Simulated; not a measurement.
Run on the (001) slab of Ca (cut from a parent of space group no. 225; 4 atoms in the cell): zone-centre phonon calculation.

Level of theory: PBE (plane waves, PAW).

```xyz
4
Lattice="3.9008 0.0000 0.0000 -3.9008 3.9008 0.0000 0.0000 0.0000 22.3653" Properties=species:S:1:pos:R:3 pbc="T T T"
Ca     0.0000     0.0000     9.7884
Ca     1.9504     1.9504     7.0000
Ca     0.0000     0.0000    15.3653
Ca     1.9504     1.9504    12.5769
```

Reference input (self-consistent single point, DFT, PBE, plane waves, default PAW files): kpoints.mp_grid.grid = 9 9 1; hamiltonian.xc = pbe; hamiltonian.pseudopotentials = {kind: paw} (the program's default PAW files); scf.occupations.method = fermi_dirac; scf.occupations.width = 0.1 eV. This run's input differs from it in these lines:

```diff
@@ -18,6 +18,4 @@
   occupations: { method: fermi_dirac, width: 0.1 }
-output:
-  forces: true
-  eigenvalues: true
-  stress: true
+phonons:
+  method: dfpt
```

Output (repeated stretches shortened):

```
SCF iter   1: F=—  HF=-7266.658937 eV  |F-HF|=—  |Δ(HF+E_count)|=         —  Δρ=2.04e-3  dr2=3.48e-1  ethr=1.77e-3  ⟨swp⟩=11.6  Hψ=7356  notcnv=0
all-band conjugate gradients solve this SCF's bands
automatic band count: the SCF goes on with 28 bands, as 24 were too few: the levels above may hold too much charge
preconditioner: auto → LDOS
SCF iter   2: F=—  HF=-7266.643695 eV  |F-HF|=—  |Δ(HF+E_count)|=   1.52e-2  Δρ=8.97e-4  dr2=1.31e-2  ethr=8.69e-4  ⟨swp⟩=2.2  Hψ=968  notcnv=0
   [... lines left out ...]
SCF iter   8: F=—  HF=-7266.643202 eV  |F-HF|=—  |Δ(HF+E_count)|=   7.52e-9  Δρ=5.28e-7  dr2=1.64e-9  ethr=6.96e-11  ⟨swp⟩=2.9  Hψ=1229  notcnv=0
SCF iter   9: F=—  HF=-7266.643202 eV  |F-HF|=—  |Δ(HF+E_count)|=   2.15e-9  Δρ=3.21e-7  dr2=9.14e-10  ethr=4.10e-12  ⟨swp⟩=2.2  Hψ=1046  notcnv=0
SCF iter  10: F=—  HF=-7266.643202 eV  |F-HF|=—  |Δ(HF+E_count)|=   1.28e-9  Δρ=4.67e-8  dr2=2.50e-11  ethr=2.28e-12  ⟨swp⟩=2.1  Hψ=1031  notcnv=0
SCF iter  11: F=-7266.643202 eV  HF=-7266.643202 eV  |F-HF|=9.09e-13  |Δ(HF+E_count)|=  1.27e-11  Δρ=1.54e-8  dr2=1.09e-12  ethr=1.00e-12  ⟨swp⟩=8.7  Hψ=3212  notcnv=0
SCF 1 converged in 11 iterations: F = -7266.643202 eV  dr2 = 1.09e-12
DFPT response loops at Γ: preconditioner auto → none (partly filled bands, converged f_vac=0.420); β = 0.50; Broyden in place of MSR1
Free energy (F): -7266.643202 eV
Internal energy: -7266.480946 eV  (E = F + TS)
E sigma→0 (E₀):  -7266.562074 eV
Entropy (-TS):   -0.162256 eV (-40.564 meV/atom)
Fermi energy:    1.177750 eV
--- Phonons (Γ-DFPT): 4 representative perturbations + reference, on 25 of 81 k-points (Σ response iterations 14) ---
  k mesh reduced under 2 symmetry operations, with k and −k counted as one. Each operation leaves every solved perturbation unchanged …
  ASR residual: 4.260e-4 → 0.000e0 eV/Å²; symmetrization residual: 2.044e-5 eV/Å²
  ASR residual per site (eV/Å²): 4.26e-4 4.24e-4 4.24e-4 4.26e-4
  Γ frequencies (cm⁻¹): 0.00 0.00 0.00 47.52 47.52 58.65 89.08 89.08 112.81 116.01 116.01 149.27
  non-analytic LO–TO correction: not included (Born effective charges unavailable; polar crystals: no LO–TO splitting at Γ)
```

The run converged in 11 iterations. 

Summary of the result:
* **Free energy E − TS (on the zero of these files)**: -7266.6432 eV
* **Fermi level (on the code's own zero)**: 1.18 eV
* **Zone-centre frequencies (cm⁻¹; negative means imaginary)**: 0, 0, 0, 48, 48, 59, 89, 89, 113, 116, 116, 149

The starting cell comes from a database of computed structures (which also holds hypothetical and non-ambient phases and stackings), without a prior relaxation at this level. The slab is cut from that crystal, and its faces are unrelaxed. Its lattice was rescaled in the plane by a random factor within 2.5 % of one.

Cost on one core of a shared machine: roughly 3 min.

Keys are those of the program.
